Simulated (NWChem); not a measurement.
Two isomers of C2H8Si2, each optimised at PBE0/def2-SVP with NWChem. Flexible species stand in one conformer each, which need not be the lowest. 

A: C=C([SiH3])[SiH3]
B: C1C[SiH2][SiH2]1

**Question.** Which is lower in energy, by how much, and how do their other properties compare?

**Answer.** B is lower by 13.3 kcal/mol in electronic energy; with zero-point energies, B − A = -9.5 kcal/mol.
|  | A | B |
|---|---|---|
| highest occupied level (eV) | -8.07 | -7.46 |
| orbital gap (eV) | 7.28 | 7.87 |
| dipole (D) | 0.87 | 0.60 |
| highest harmonic frequency (cm⁻¹) | 3204 | 3137 |
| zero-point energy (kcal/mol) | 51.6 | 55.4 |
